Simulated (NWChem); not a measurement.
```tsv
	SMILES	formula	geometry optimised at
A	[NH2][Mg][NH2]	MgN2H4	PBE0/def2-SVP
B	C1SCSC=1	C3H4S2	PBE-D3(BJ)/def2-SVP
C	CC(=O)[SiH2]Cl	C2H5ClOSi	B3LYP/6-31G* (spherical d)
D	C(=C/[SiH3])/F	C2H5FSi	PBE0/def2-SVP
```

Question: Rank by dipole moment, lowest first, as NWChem gives it at TPSS/6-311++G**. Flexible species stand in one conformer each, which need not be the lowest.

Answer: A (0.00 D), B (0.58 D), C (1.15 D), D (1.50 D)
